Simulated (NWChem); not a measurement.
System meant: C₃H₅IO; SMILES C(I)(OC)=C

Input file for NWChem:

```
start job
memory heap 200 mb stack 900 mb global 1100 mb
geometry units angstroms noautoz
  C     -1.905857     1.268289     0.194874
  C     -0.632674     1.015466    -0.105010
  I      0.058974    -1.018388    -0.180090
  O      0.242605     1.949801    -0.464000
  C      1.452916     2.053602     0.254193
  H     -2.619661     0.469219     0.387341
  H     -2.236852     2.309878     0.224028
  H      2.007681     2.891162    -0.185938
  H      2.047715     1.129196     0.158925
  H      1.264851     2.253894     1.322214
end
basis spherical
  C library def2-svp
  I library def2-svp
  O library def2-svp
  H library def2-svp
end
ecp
  I library def2-ecp
end
dft
  xc b3lyp
  iterations 4
  mulliken
end
task dft energy
```

End of the output:

```
    Atom       Charge   Shell Charges
 -----------   ------   -------------------------------------------------------
    1 C    6     6.10   1.97  0.60  0.32  1.89  1.25  0.07
    2 C    6     6.10   1.97  0.65  0.33  1.81  1.19  0.17
    3 I   25    24.92   1.25  0.73  1.06  0.81  2.77  3.18  2.51  2.54  9.48  0.57
    4 O    8     8.08   1.97  0.90  0.56  2.76  1.87  0.03
    5 C    6     5.92   1.96  0.58  0.30  1.83  1.11  0.12
    6 H    1     0.97   0.63  0.27  0.07
    7 H    1     0.96   0.62  0.27  0.07
    8 H    1     0.97   0.65  0.26  0.06
    9 H    1     0.99   0.65  0.28  0.07
   10 H    1     0.98   0.65  0.27  0.06

 center of mass
 --------------
 x =   0.01572925 y =  -0.30613961 z =  -0.02301464

 moments of inertia (a.u.)
 ------------------
        1055.159666984316          -0.000000000000          -0.000000000000
          -0.000000000000         370.783790790129          -0.000000000000
          -0.000000000000          -0.000000000000        1376.996023563865

     Multipole analysis of the density
     ---------------------------------

     L   x y z        total         alpha         beta         nuclear
     -   - - -        -----         -----         ----         -------
     0   0 0 0     -0.000000    -28.000000    -28.000000     56.000000

     1   1 0 0      0.272492      2.459911      2.459911     -4.647330
     1   0 1 0      0.441421    -25.708960    -25.708960     51.859341
     1   0 0 1      0.356107     -0.192024     -0.192024      0.740156

     2   2 0 0    -34.912117   -122.588262   -122.588262    210.264407
     2   1 1 0      1.178574     -9.179088     -9.179088     19.536750
     2   1 0 1      0.064590     -0.424443     -0.424443      0.913475
     2   0 2 0    -35.335258   -232.825318   -232.825318    430.315378
     2   0 1 1      1.321450     -1.842508     -1.842508      5.006467
     2   0 0 2    -39.653550    -27.796983    -27.796983     15.940416

 ------------------------------------------------------------------------
 dft energy failed                                                                                  0
 ------------------------------------------------------------------------
 ------------------------------------------------------------------------
  current input line :
    29: task dft energy
 ------------------------------------------------------------------------
 ------------------------------------------------------------------------
 This type of error is most commonly associated with calculations not reaching convergence criteria
 ------------------------------------------------------------------------
 For more information see the NWChem manual at https://nwchemgit.github.io

0:dft energy failed:Received an Error in Communication
```

**Question.** What is wrong, and how is it mended?

**Answer.** Convergence was not reached. Cause: the SCF was allowed too few iterations. This input runs:
```
start job
memory heap 200 mb stack 900 mb global 1100 mb
geometry units angstroms noautoz
  C     -1.905857     1.268289     0.194874
  C     -0.632674     1.015466    -0.105010
  I      0.058974    -1.018388    -0.180090
  O      0.242605     1.949801    -0.464000
  C      1.452916     2.053602     0.254193
  H     -2.619661     0.469219     0.387341
  H     -2.236852     2.309878     0.224028
  H      2.007681     2.891162    -0.185938
  H      2.047715     1.129196     0.158925
  H      1.264851     2.253894     1.322214
end
basis spherical
  * library def2-svp
end
ecp
  I library def2-ecp
end
dft
  xc b3lyp
  iterations 150
  mulliken
end
task dft energy
```
It converges to -490.15796 Ha (B3LYP/def2-SVP with def2 effective core potentials on I).
